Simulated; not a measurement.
Planning a run of the program on SrTiO3 (I4/mcm). The input:

```yaml
crystal:
  lattice:
    - [-2.7555, 2.7555, 3.898]
    - [2.7555, -2.7555, 3.898]
    - [2.7555, 2.7555, -3.898]
  atoms:
    - { symbol: Sr, position: [0.75, 0.25, 0.5] }
    - { symbol: Sr, position: [0.25, 0.75, 0.5] }
    - { symbol: Ti, position: [0.0, 0.0, 0.0] }
    - { symbol: Ti, position: [0.5, 0.5, 0.0] }
    - { symbol: O, position: [0.25, 0.25, 0.0] }
    - { symbol: O, position: [0.75, 0.75, 0.0] }
    - { symbol: O, position: [0.7451, 0.2451, 0.9902] }
    - { symbol: O, position: [0.2451, 0.2549, 0.5] }
    - { symbol: O, position: [0.2549, 0.7549, 0.0098] }
    - { symbol: O, position: [0.7549, 0.7451, 0.5] }
kpoints:
  mp_grid: { grid: [4, 4, 4] }
hamiltonian:
  xc: pbe
scf:
  occupations: { method: fixed }
gw:
  n_empty_bands: 353
  ecut_chi: 150
  qp_bands: [v1, c1]
  screening: { model: contour_deformation }
  bse:
    transition_bands: [v6, c7]
    qp_source: gw
    spin: both
    broadening: 0.15
    e_max: 7
    de: 0.05
    n_excitons: 12
```

```sh
dft run input.yaml --threads 3 --pin off --max-ram 92160MiB --backend cuda --events-out ev --progress --plain --runs-dir out --devices 1 --max-vram 13GiB
```

How long will it take on 1 × NVIDIA H100 80GB HBM3 (shared by 6 runs) with 3 threads of AMD EPYC 7R13 (Zen 3), shared host, and how much memory?

It took 64 s; on shared hardware allow 32 s to 2.1 min. Peak host memory was 1.9 GiB. The sizes that set the cost: 2277 plane waves a state, 13 irreducible k points, 393 bands summed, 531 plane waves in the screening, 2724 rows in the electron-hole matrix and 6 SCF cycles.

The kernel grows as the square of the matrix size, and full diagonalisation as its cube.

[Paths, hosts, dates, memory and timing lines, banners, echoed tables and standing remarks are left out of the program output.]

[Logs are printed without paths, hosts, clocks, repeated set-up lines and the standing remarks that a program may print on its own settings, such as how far it seeks lower states.]

[Runs of the session that timed out or met a known fault of the program may be left out.]

[Cells called generated may have been cut or substituted from an entry of the Crystallography Open Database or the Materials Project.]

[Hosts, paths, dates, database ids (printed as entryN), source tags and the programs' standing remarks are cut or masked in the printed files.]
